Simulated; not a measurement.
# Gap against volume in random alloy of the tetragonal HfO2 with Si on Hf sites line, x = 0.125 (96 atoms)

The cell holds 96 atoms: 28 Hf, 64 O and 4 Si. Its edges and angles: a = 10.048 Å, b = 10.049 Å, c = 10.441 Å, α = 93.0°, β = 90.6°, γ = 89.7°. It derives from HfO2 (tetragonal HfO2 with Si on Hf sites) and SiO2, repeated 2×2×2. The starting structure: Tetragonal HfO2 with Si on Hf sites: 96 atoms, 4 of 32 Hf sites given to Si at random, cell and internal coordinates interpolated linearly between the end members (Vegard's rule); not relaxed, displaced by a Gaussian of 0.02 Å. Lattice constants are starting values near those of PBE.

Calculated with an electronic-structure code: Kohn-Sham DFT, PBEsol, PAW (set soft_2), plane waves; cutoff 420 eV, Γ point, fixed occupations. The relaxed cell was scaled evenly and the atoms were relaxed at each volume. The gap is that between the highest filled and the lowest empty Kohn-Sham level on the run's k-points.

| volume (Å³/atom) | gap (eV) |
| --- | --- |
| 9.8689 | 4.355 |
| 10.308 | 4.371 |
| 10.636 | ? |
| 10.965 | 4.333 |
| 11.294 | 4.258 |
| 11.623 | 4.192 |

Task: Fit a straight line in ln V to the rows given and interpolate to the withheld row.

Worked fit:

A volume deformation potential makes the spacing linear in u = ln(V/V0), with V0 = 10.965 Å³ the relaxed volume; v is the spacing.

```
u = ln(V/V0)  v (eV)
   -0.105361  4.3554
  -0.0618753  4.3708
           0  4.3328
   0.0295589  4.2578
   0.0582685  4.1917
```

With n = 5: mean u = -0.0158817, mean v = 4.3017, Σ(u − ū)² = 0.017937, Σ(u − ū)(v − v̄) = -0.017641. Slope b = -0.017641 / 0.017937 = -0.98346; intercept a = v̄ − b ū = 4.2861.

At the withheld volume u = -0.03046, and v = a + b u.

Prediction at 10.636: 4.316 eV. The run gave 4.340 eV, so the fit is low by 0.024 eV (0.55 % of the value).

The rows follow a line only loosely (correlation 0.87 in size over all rows, under the 0.97 asked here), so the slope of -0.98 eV is a mean trend and no deformation potential. Among the rows given, the largest miss of the fit is at 10.965, by 0.047 eV (26 % of the range of the table).

Limits: The table spans 16 % in volume, wide for a linear law. Semilocal functionals tend to put gaps under measured ones. Only the Γ point is sampled. Atoms move by up to 0.5 Å in these relaxations, so the structure changes along the series. The mesh needn't hold the band edges. Spin–orbit coupling is left out, which matters for the levels of the heavy elements.

Wall times in the study that this comes from, which may hold more runs than are used here (PBEsol, Hf7SiO16, 96 atoms, k-mesh 1×1×1, cutoff 420 eV), all on 4 threads of Arm Neoverse V1, shared host:

| run | runs | wall time |
| --- | --- | --- |
| SCF and DOS | 1 | 47 s |
| relaxation of atoms | 5 | 2.8 to 3.9 min each |

[Logs are printed without paths, hosts, clocks, repeated set-up lines and the standing remarks that a program may print on its own settings, such as how far it seeks lower states.]

[Hosts, paths, dates, database ids (printed as entryN), source tags and the programs' standing remarks are cut or masked in the printed files.]
